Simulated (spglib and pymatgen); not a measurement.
Space group P3m1 (No. 156); a = b = 3.2253 Å, c = 28.5095 Å, α = β = 90.00°, γ = 120.00°

```json
[
 {"atom": "W", "site": "1c", "symmetry": "3m.", "x": "0.6667", "y": "0.3333", "z": "0.1169"},
 {"atom": "W", "site": "1c", "symmetry": "3m.", "x": "0.6667", "y": "0.3333", "z": "0.5788"},
 {"atom": "W", "site": "1a", "symmetry": "3m.", "x": "0.0000", "y": "0.0000", "z": "0.3453"},
 {"atom": "Se", "site": "1a", "symmetry": "3m.", "x": "0.0000", "y": "0.0000", "z": "0.5193"},
 {"atom": "Se", "site": "1a", "symmetry": "3m.", "x": "0.0000", "y": "0.0000", "z": "0.6383"},
 {"atom": "S", "site": "1c", "symmetry": "3m.", "x": "0.6667", "y": "0.3333", "z": "0.3995"},
 {"atom": "S", "site": "1a", "symmetry": "3m.", "x": "0.0000", "y": "0.0000", "z": "0.0626"},
 {"atom": "S", "site": "1a", "symmetry": "3m.", "x": "0.0000", "y": "0.0000", "z": "0.1711"},
 {"atom": "S", "site": "1c", "symmetry": "3m.", "x": "0.6667", "y": "0.3333", "z": "0.2911"}
]
```

Problem. Decompose the zone-centre vibrations into irreducible representations and say which are IR or Raman active.

Solution. Point group 3m, 9 atoms in the primitive cell, 27 modes. Γ = 9A1 + 9E. Acoustic: A1 + E. IR active: 8A1 + 8E. Raman active: 8A1 + 8E. Silent: none. (Labels as in phonopy's character tables, standard setting.)

Coordinates from mp-1025577 of the Materials Project (computed, not measured). (spglib and pymatgen; tolerance 0.01 Å.)
